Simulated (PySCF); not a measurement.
Calculation: PBE0-D4/def2-TZVP (PySCF). All species are isolated molecules in the gas phase. One relaxed conformer stands for a flexible species; it need not be the lowest. Delta-SCF ions had no search for a lower state. Excitations are Tamm–Dancoff values on a coarser integration grid. The basis has no diffuse functions, so Rydberg states are missing or too high.

Reference species (SMILES): `[SiH2](Cl)NC` (C–N–Si–Cl torsion 69°) (neutral, multiplicity 1).

- S1–T1 gap (TDA) = 0.40 eV
- vertical ionisation energy (Delta-SCF) = 9.44 eV
- HOMO = -7.33 eV
- S1 oscillator strength = 0.008

Changed species: `O[SiH2]Cl` (H–O–Si–Cl torsion 61°) (X = hydroxy; the reference has X = methylamino).

Task: Predict the effect on the S1–T1 gap (TDA), vertical ionisation energy (Delta-SCF), HOMO and S1 oscillator strength.

Result: the S1–T1 gap (TDA) falls by 0.02 eV, to 0.38 eV; the vertical ionisation energy (Delta-SCF) rises by 1.78 eV, to 11.22 eV; the HOMO drops by 1.55 eV, to -8.88 eV; the S1 oscillator strength hardly moves.
